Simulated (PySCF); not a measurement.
Gas-phase reaction: 3 BCl3 + 3 B2O + 2 O3 = 3 B3O3Cl3

Computed with PySCF and rigid-rotor harmonic-oscillator thermochemistry at 1 bar. The comparison is the NASA 1993 polynomial table, which mixes measured and estimated data. After a fit of one offset per element over all species, the range-separated, M06-2X, PBE0/def2-QZVP and CCSD(T)/def2-TZVPP enthalpies, where run, lie to one side of the table for B2O (+77 kJ/mol), O3 (+19 kJ/mol), B3O3Cl3 (-33 kJ/mol): a fault of the table's entry, another state or a shared error of the levels is possible; this was not checked at source. S°(298 K) at PBE0/def2-TZVP differs from the NASA 1993 table for B2O (+19 J/mol/K); whether the harmonic model or the table's entry is off was not settled. † marks an energy on the PBE0/def2-TZVP geometry and frequencies. CCSD(T) freezes the core. All species are closed-shell singlets. B3LYP is the form with VWN-RPA correlation. For this reaction the table lies outside the span of B3LYP, M06-2X, MP2, r2SCAN, ωB97M-V, ωB97X-V in their largest bases here; which side is off was not settled. CCSD(T) isn't extrapolated to the basis-set limit. The harmonic model lacks anharmonicity and excited electronic states, which grow with temperature; levels with a mode under 35 cm⁻¹ are left out. Strong static correlation: B2O, O3. Soft modes under 120 cm⁻¹ make the harmonic entropy rough for B2O, B3O3Cl3. The table's entry may be an old estimate for B2O, B3O3Cl3 (not checked at source). Warning, large T1 diagnostic: O3 (CCSD(T)/def2-SVP†).

log10 K (1 bar standard state):

| T (K) | table | B3LYP/def2-TZVP† | BLYP/def2-TZVP† | CCSD(T)/def2-SVP† | HF/def2-TZVP† |
|---|---|---|---|---|---|
| 800 | 232.6 | 243.9 | 227.6 | 249.3 | 264.1 |
| 1000 | 177.4 | 185.4 | 172.3 | 189.7 | 201.5 |
| 1600 | 95.2 | 97.9 | 89.8 | 100.6 | 108.0 |
| 1800 | 80.1 | 81.8 | 74.6 | 84.2 | 90.8 |
| 2500 | 46.4 | 46.0 | 40.8 | 47.7 | 52.4 |
Ten kJ in ΔG° is worth 0.65 decades in K at 800 K and 0.21 at 2500 K.
